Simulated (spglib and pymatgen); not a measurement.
Simulated powder pattern, Cu Kα1, λ = 1.54056 Å (kinematic, ideal powder, no thermal factors, no anomalous dispersion; the 14 strongest lines at most, above 1 %, up to 2θ = 90°):

| 2θ (°) | I/Imax (%) |
|---|---|
| 26.77 | 27 |
| 28.28 | 39 |
| 28.90 | 100 |
| 31.18 | 31 |
| 32.53 | 10 |
| 37.26 | 8.9 |
| 42.80 | 22 |
| 46.49 | 60 |
| 48.96 | 27 |
| 53.35 | 22 |
| 55.31 | 35 |
| 55.68 | 15 |
| 75.38 | 12 |
| 77.82 | 11 |

Question: Which structure gives this pattern?
(A) Cd4SF6, R-3m, hexagonal axes (No. 166), a = b = 3.9033 Å, c = 37.8370 Å, α = β = 90.00°, γ = 120.00°
(B) MnCd2S3, Cm (No. 8), a = 15.1857 Å, b = 4.1336 Å, c = 9.8062 Å, α = γ = 90.00°, β = 105.11°
(C) ZnCdS2, P-4m2 (No. 115), a = b = 3.9543 Å, c = 5.7191 Å, α = β = γ = 90.00°
(D) ZnCd3S4, P-43m (No. 215), a = b = c = 5.7595 Å, α = β = γ = 90.00°

Answer: A, Cd4SF6, R-3m, hexagonal axes (No. 166), a = b = 3.9033 Å, c = 37.8370 Å, α = β = 90.00°, γ = 120.00°

Other candidates: ZnCdS2, DFT-relaxed, Materials Project mp-971712; ZnCd3S4, DFT-relaxed, Materials Project mp-1078780; MnCd2S3, DFT-relaxed, Materials Project mp-1221703.

Structure: Materials Project mp-1021492, relaxed with DFT. Analysis: spglib and pymatgen, 0.01 Å.
